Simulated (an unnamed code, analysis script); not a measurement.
Records of electronic-structure calculations.

### ZrMnP: spin spirals and exchange

The structure is orthorhombic, space group Pnma (No. 62). Conventional cell: a = 6.448 Å, b = 3.631 Å, c = 7.588 Å, α = 90.00°, β = 90.00°, γ = 90.00°. Zr has 5 P at 2.67 to 2.75 Å and 5 Mn at 2.91 to 2.99 Å nearest. Nearest to Mn lie 4 P at 2.40 to 2.51 Å and 2 Mn at 2.67 Å and 5 Zr at 2.91 to 2.99 Å. P has 4 Mn at 2.40 to 2.51 Å and 5 Zr at 2.67 to 2.75 Å nearest. Farther neighbours are not listed.

```
Zr Mn P
1.0
     6.44844    0.00000    0.00000
     0.00000    3.63143    0.00000
     0.00000    0.00000    7.58773
Zr Mn P
4 4 4
Direct
  0.03300 0.25000 0.32389
  0.53300 0.25000 0.17611
  0.46700 0.75000 0.82389
  0.96700 0.75000 0.67611
  0.86521 0.75000 0.05990
  0.63479 0.25000 0.55990
  0.36521 0.75000 0.44010
  0.13479 0.25000 0.94010
  0.76515 0.25000 0.87225
  0.26515 0.25000 0.62775
  0.23485 0.75000 0.12775
  0.73485 0.75000 0.37225
```

```yaml
method: PBE, PAW set soft_1; spin spirals by the generalised Bloch theorem, no spin–orbit coupling (and 2 further levels or steps)
program: the unnamed code and analysis script 1
settings_of_one_run: cutoff 420 eV, 4×8×4 k-mesh, Fermi-Dirac occupations, smearing width 0.05 eV, cone angle 90 °, directions locked on, wavevectors 7, starting moments 0 0 0 0 2.01 2.01 2.01 2.01 0 0 0 0 μB
notes: The program’s warnings: symmetry auto disabled. No spin model is given, since this treatment keeps to cells with one magnetic atom. States with other phases between the sublattices can lie lower than any point of this path. In doubt: the program’s search for lower states was switched off, so a lower magnetic state than those reached may exist.
lowest_point_of_the_path: q = 0
highest_point: 161 meV a magnetic atom
```

No spiral that was run lies below the ferromagnetic state at q = 0, and winding the moments costs up to 161 meV a magnetic atom. The moments change by at most 8 % from their size at q = 0, a modest change.

Measured cost of this study's runs, whether or not they are used above (unnamed code, ZrMnP, 12 atoms, cutoff 420 eV), on shared hosts:

| run | level | k-mesh | hardware | runs | wall time |
| --- | --- | --- | --- | --- | --- |
| SCF | PBE, spin-polarised | 4×8×4 | 2 threads of Arm Neoverse V1 | 3 | 88 s to 2.6 min each |
| SCF, from a saved state | PBE, spin-polarised | 6×11×5 | 4 threads of Arm Neoverse V1 | 1 | 44 s |
| SCF, from a saved state | PBE, spin spiral | 4×8×4 | 2 threads of Arm Neoverse V1 | 7 | 9.3 to 20 min each |

Each time is that of one step. Some steps read the files of earlier runs, which need not all be listed here.

[Logs and program files are shortened in this print: banners, set-up blocks, solver, clock and traceback lines can be left out without a mark of their own.]

[Logs are printed without paths, hosts, clocks, repeated set-up lines and the standing remarks that a program may print on its own settings, such as how far it seeks lower states.]

[Hosts, paths, dates, database ids (printed as entryN), source tags and the programs' standing remarks are cut or masked in the printed files.]
